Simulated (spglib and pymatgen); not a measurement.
Simulated powder pattern, Cu Kα, λ = 1.54184 Å (kinematic, ideal powder, no thermal factors, no anomalous dispersion; the 14 strongest lines at most, above 1 %, up to 2θ = 90°):

| 2θ (°) | I/Imax (%) |
|---|---|
| 26.15 | 45 |
| 29.52 | 9.1 |
| 30.25 | 23 |
| 32.37 | 100 |
| 35.65 | 31 |
| 39.84 | 14 |
| 50.22 | 36 |
| 52.37 | 27 |
| 59.45 | 29 |
| 62.92 | 15 |
| 75.50 | 10 |
| 76.69 | 8.8 |
| 78.40 | 13 |
| 86.23 | 13 |

**Question.** Which structure gives this pattern?
A) CsFeO2, Fd-3m, origin choice 1 (No. 227), a = b = c = 8.6013 Å, α = β = γ = 90.00°
B) CsErO2, P6₃/mmc (No. 194), a = b = 3.4943 Å, c = 13.6285 Å, α = β = 90.00°, γ = 120.00°
C) ErOF, R-3m, hexagonal axes (No. 166), a = b = 3.7438 Å, c = 18.6455 Å, α = β = 90.00°, γ = 120.00°
D) RbErO2, R-3m, hexagonal axes (No. 166), a = b = 3.4334 Å, c = 19.4872 Å, α = β = 90.00°, γ = 120.00°

**Answer.** B, CsErO2, P6₃/mmc (No. 194), a = b = 3.4943 Å, c = 13.6285 Å, α = β = 90.00°, γ = 120.00°

Other candidates: CsFeO2, DFT-relaxed, Materials Project mp-1080749; RbErO2, DFT-relaxed, Materials Project mp-7477; ErOF, DFT-relaxed, Materials Project mp-1072193.

Coordinates from mp-754055 of the Materials Project (computed, not measured). Analysis: spglib and pymatgen, 0.01 Å.
